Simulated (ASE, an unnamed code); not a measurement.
One thermal frame of KZnF3 (cubic perovskite), cell K8Zn8F24, with the crystal as the starting point [in the CHGNet run: it stayed crystalline; mean temperature 293 K (target 300 K); density 3.73 g/cm³, volume +8 % from the start crystal's], 300 K, computed in the unnamed code (plane waves, PAW) at several levels on the same positions and k-sampling (Γ only); no spin polarisation or spin-orbit coupling.

Warnings of the HSE06 run: stress exchange threshold loose, stress scf threshold loose. Warnings of the PBE0 run: stress exchange threshold loose, stress scf threshold loose. 

The frame comes from MD with CHGNet (ASE). The base level is PBE (cutoff 420 eV), whose static pressure on this k-sampling is -0.3 GPa. On the run's last frame a denser k-mesh moved the forces by 0.006 eV/Å rms, the static pressure by 0.00 GPa and the free energy by 0 meV/atom, which is about how far such values are converged. That check is the base level's; hybrids converge more slowly with the size of the cell. Differences between levels on one k-sampling err less than the absolute values. Cutoffs of the other levels: 500 eV for r2SCAN, the files' default (420 eV for most) otherwise. Volume per atom 14.37 Å³.

```tsv
level	static pressure less the base's (GPa)	rms force change from the base (eV/Å)	gap at the supercell's Γ (eV)	cost
PBE	0	0	3.51	(base)
r2SCAN	?	?	?	around 30 core-seconds (rough)
HSE06	?	?	?	very roughly 90 core-seconds
PBEsol	?	?	?	very roughly 6 core-seconds
LDA	?	0.09	3.29	around 5 core-seconds (rough)
PBE0	?	0.04	6.64	around 100 core-seconds (rough)
```

Task: Complete the blanks.

Result: 
- r2SCAN, static pressure less the base's (GPa): -4.2
- r2SCAN, rms force change from the base (eV/Å): 0.03
- r2SCAN, gap at the supercell's Γ (eV): 4.25
- HSE06, static pressure less the base's (GPa): -2.4
- HSE06, rms force change from the base (eV/Å): 0.03
- HSE06, gap at the supercell's Γ (eV): 5.88
- PBEsol, static pressure less the base's (GPa): -3.7
- PBEsol, rms force change from the base (eV/Å): 0.04
- PBEsol, gap at the supercell's Γ (eV): 3.38
- LDA, static pressure less the base's (GPa): -8.0
- PBE0, static pressure less the base's (GPa): -2.5

The unnamed code is a program for electronic structure.
